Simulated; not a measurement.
# InAg (Pm-3m): a soft mode frozen in, part 3 of 3

Which phase does InAg (Pm-3m) fall into along its unstable mode, and how much energy does it gain?

DFT PBEsol, scalar-relativistic, plane waves, PAW; PAW set soft_1.

So far. Step 5 (Energy along the mode, all amplitudes (two of the runs …): The lowest of the steps tried is at 0.32 Å, 18.5 meV/atom below the parent; the bottom of the well need not coincide with a step. Step 7 (The new phase in its own primitive cell): The largest force component left is 0.90 meV/Å and the pressure is 0.001 GPa, within the tolerances set. The cell now holds 19.72 Å³/atom. The relaxed cell has a, b, c = 5.042, 3.063, 5.108 Å (conventional setting).

**8. Modes of the new phase, k-mesh 8×14×8**

A relaxed structure may still be a saddle point, so its zone-centre modes are computed. No field response is asked, since the mesh shows no gap.

input.yaml reads:

```yaml
crystal:
  lattice:
    - [5.0424981801, 0.0, 0.0]
    - [0.0, 3.0626068857, 0.0]
    - [0.0, 0.0, 5.1077911998]
  atoms:
    - { symbol: In, position: [0.25, 0.5, 0.6785312011] }
    - { symbol: In, position: [0.75, 0.5, 0.3214687989] }
    - { symbol: Ag, position: [0.25, 0.0, 0.1638966292] }
    - { symbol: Ag, position: [0.75, 0.0, 0.8361033708] }
kpoints:
  mp_grid: { grid: [8, 14, 8] }
hamiltonian:
  xc: pbesol
  pseudopotentials: { kind: paw, paw: { folder: soft_1 }, xc_functional: pbe }
scf:
  occupations: { method: methfessel_paxton, width: 0.2 }
output:
  eigenvalues: true
phonons:
  method: dfpt
```

Launch:

```sh
$ dft run input.yaml --threads 4 --pin off --max-ram 10240MiB --backend cpu --events-out ev --progress --plain --runs-dir out
```

Numbers of over 12 decimals in the logs are rounded to 6 here.

The log of the run:

```text
zone centre: on kpoints.mp_grid the ground state, and the responses unless they are solved on pairs of k-points, stand on 200 of the mesh's 896 k-points, reduced under 4 symmetry operations, with k and −k counted as one. Each operation leaves every solved displacement unchanged or reverses it
[...]
Crystal: 4 atoms, lattice volume = 78.881 Å³
Basis set: ecut = 420 eV, 1527 PW (Γ), exchange–correlation on 72×48×72 points (8 copies of the dense FFT grid, shifted against one another)
Bands: 39, of which v1, the nominal top of the filled ones, is band 32 counted from 1 (31 counted from 0)
Symmetry: 8 space group operations
k-points: 200 of 896 (irreducible under 4 space group operations, time reversal used)
[...]
SCF iter   1: F=—  HF=-26097.253520 eV  |F-HF|=—  |Δ(HF+E_count)|=         —  Δρ=8.40e-2  dr2=7.25e0  ethr=3.10e-3  ⟨swp⟩=6.1  Hψ=28197  notcnv=0
[...]
SCF iter  12: F=-26095.598000 eV  HF=-26095.598000 eV  |F-HF|=7.28e-12  |Δ(HF+E_count)|=  3.64e-12  S|Δr|=    0.00e0  Δρ=4.33e-8  dr2=1.75e-12  ethr=1.00e-12  ⟨swp⟩=10.8  Hψ=38931  notcnv=0
SCF 1 converged in 12 iterations: F = -26095.598000 eV  dr2 = 1.75e-12
[...]
DFPT response loops at Γ: preconditioner auto → Kerker (q_TF=auto, 2.635 Å⁻¹) (partly filled bands, converged f_vac=0.000); β = 1.00, the filter's whole step (`scf.mixing.beta` (0.50) is not read by the response loops under this deck's `scf.mixing.preconditioner`; to damp them name `kerker` or `kerker_dos`, under which they read `scf.mixing.beta`, and type it under 1.00, their step now; both keys bind the ground state too); Broyden in place of MSR1
SCF converged after 12 iterations
[...]
Free energy (F): -26095.598000 eV
[...]
Internal energy: -26095.598765 eV  (E = F + TS)
E sigma→0 (E₀):  -26095.598192 eV
Entropy (-TS):   0.000764 eV (0.191 meV/atom)
Fermi energy:    14.820936 eV
[...]
--- Band table (eV; the first three rows and the last of 200) ---
  k-point 0: bands = [... 28 lower, 10.4328, 11.6444, 12.1118, 12.7194, 13.7942, 17.7253, 17.9893, 19.2450, ... 3 higher]
  k-point 1: bands = [... 28 lower, 10.4322, 11.1380, 11.8966, 13.3477, 14.3912, 17.0155, 17.4427, 20.3016, ... 3 higher]
  k-point 2: bands = [... 28 lower, 10.3506, 10.4309, 12.5023, 13.4046, 15.5126, 16.3954, 16.7162, 21.5826, ... 3 higher]
  k-point 199: bands = [... 28 lower, 12.2889, 12.2889, 12.6697, 12.6697, 14.0745, 14.0745, 15.7538, 15.7538, ... 3 higher]
--- Phonons (Γ-DFPT): 6 representative perturbations + reference, on 200 of 896 k-points (Σ response iterations 18) ---
  k mesh reduced under 4 symmetry operations, with k and −k counted as one. Each operation leaves every solved displacement unchanged or reverses it
  ASR residual: 7.445e-5 → 0.000e0 eV/Å²; symmetrization residual: 4.343e-5 eV/Å²
  ASR residual per site (eV/Å²): 6.04e-5 6.04e-5 7.45e-5 7.45e-5
  Γ frequencies (cm⁻¹): 0.00 0.00 0.00 46.25 56.64 58.82 63.81 78.88 79.11 128.97 133.04 144.86
  non-analytic LO–TO correction: not included (Born effective charges unavailable; polar crystals: no LO–TO splitting at Γ)
```

It took 1.8 min on 4 threads of Arm Neoverse V1, shared host; peak memory 1.9 GiB; 6.7 min of CPU time.

Numbers from this step:

* sum-rule residual before enforcement: 7.45e-5 eV/Å²
* point group: mmm
* highest optical mode at the zone centre (no LO-TO term): 144.9 cm⁻¹
* lowest optical zone-centre mode: 46.25 cm⁻¹

Patterns of degenerate modes are one choice out of their space. The modes at Γ (shares of kinetic energy by element, %):

```tsv
mode	frequency (cm⁻¹)	symmetry	In %	Ag %
1	0.0	acoustic	52	48
2	0.0	acoustic	52	48
3	0.0	acoustic	52	48
4	46.2	B3g	50	50
5	56.6	B2g	39	61
6	58.8	Ag	38	62
7	63.8	B3g	50	50
8	78.9	B2u	48	52
9	79.1	B3u	48	52
10	129.0	B1u	48	52
11	133.0	B2g	61	39
12	144.9	Ag	62	38
```

Displacements in mode 4 (46.2 cm⁻¹), the largest set to 1:
```
In1  0.00 -0.97  0.00
In2  0.00  0.97  0.00
Ag3  0.00 -1.00  0.00
Ag4  0.00  1.00  0.00
```

Displacements in mode 10 (129.0 cm⁻¹), the largest set to 1:
```
In1  0.00  0.00 -0.94
In2  0.00  0.00 -0.94
Ag3  0.00  0.00  1.00
Ag4  0.00  0.00  1.00
```

Before it was imposed, the acoustic sum rule was missed by 7.4e-5 eV/Å². Small misses are needed for a sound result but don't prove that mesh and cutoff are converged. The lowest optical mode is real, 46.2 cm⁻¹.

**9. Outcome**

```
unstable mode of the parent                                                      : q = (0, -0.5, -0.5), 47i cm⁻¹
depth at the lowest point sampled                                                : 18.5 meV/atom
largest atomic shift at that point                                               : 0.32 Å
space group reached (within 0.01 Å)                                              : Pmma
energy gained over the parent (first relaxation, on the mesh of the frozen mode) : 45.2 meV/atom
volume per atom, phase reached                                                   : 19.7 Å³
lowest optical zone-centre mode, phase reached                                   : 46.2 cm⁻¹
highest optical mode at the zone centre (no LO-TO term), phase reached           : 145 cm⁻¹
```

In words: Along this mode the structure falls into Pmma, 45.2 meV/atom below the parent. At the parent's cell the well is 18.51 meV/atom deep on the steps tried, with its lowest point at a shift of 0.32 Å. Relaxing atoms and cell changes the gain by +26.66 meV/atom against the lowest step (energies at zero smearing). The new phase has no imaginary mode at the zone centre of its cell; other wavevectors were not checked. Of the 4 patterns followed to their end from this parent, this one reaches the lowest energy. Each path keeps the symmetry of its pattern, so a lower phase may lie along a pattern not tried. With no gap, or one that is small against the smearing, the frequencies hang on the k mesh and the smearing, most of all near Kohn anomalies. The PAW files were made for PBE and serve the other functionals too.

[Logs are printed without paths, hosts, clocks, repeated set-up lines and the standing remarks that a program may print on its own settings, such as how far it seeks lower states.]

[Hosts, paths, dates, database ids (printed as entryN), source tags and the programs' standing remarks are cut or masked in the printed files.]
